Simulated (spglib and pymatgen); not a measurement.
Simulated powder pattern, Cu Kα1, λ = 1.54056 Å (kinematic, ideal powder, no thermal factors, no anomalous dispersion; the 14 strongest lines at most, above 1 %, up to 2θ = 90°):

```json
[
 {"2θ (°)": "16.74", "I/Imax (%)": "46"},
 {"2θ (°)": "16.96", "I/Imax (%)": "100"},
 {"2θ (°)": "18.13", "I/Imax (%)": "36"},
 {"2θ (°)": "23.02", "I/Imax (%)": "36"},
 {"2θ (°)": "23.18", "I/Imax (%)": "47"},
 {"2θ (°)": "24.63", "I/Imax (%)": "84"},
 {"2θ (°)": "25.10", "I/Imax (%)": "77"},
 {"2θ (°)": "28.27", "I/Imax (%)": "26"},
 {"2θ (°)": "28.33", "I/Imax (%)": "35"},
 {"2θ (°)": "30.76", "I/Imax (%)": "31"},
 {"2θ (°)": "31.00", "I/Imax (%)": "66"},
 {"2θ (°)": "31.96", "I/Imax (%)": "30"},
 {"2θ (°)": "34.31", "I/Imax (%)": "30"},
 {"2θ (°)": "55.58", "I/Imax (%)": "36"}
]
```

Problem. Pick the candidate that matches the pattern.
(A) Rb2Zn3S4, Ibam (No. 72), a = 5.7476 Å, b = 11.1142 Å, c = 13.5343 Å, α = β = γ = 90.00°
(B) Rb2W2O7, P2₁/c (No. 14), a = 3.9383 Å, b = 14.2091 Å, c = 6.0885 Å, α = γ = 90.00°, β = 90.41°
(C) Rb2WS4, Pnma (No. 62), a = 9.7758 Å, b = 7.0911 Å, c = 12.5886 Å, α = β = γ = 90.00°
(D) K2WS4, Pnma (No. 62), a = 9.3555 Å, b = 6.9660 Å, c = 12.3521 Å, α = β = γ = 90.00°

Solution. C, Rb2WS4, Pnma (No. 62), a = 9.7758 Å, b = 7.0911 Å, c = 12.5886 Å, α = β = γ = 90.00°

Other candidates: Rb2W2O7, DFT-relaxed, Materials Project mp-19144; Rb2Zn3S4, DFT-relaxed, Materials Project mp-1189283; K2WS4, DFT-relaxed, Materials Project mp-1211879.

Coordinates from mp-17048 of the Materials Project (computed, not measured). By spglib and pymatgen, symprec 0.01 Å.
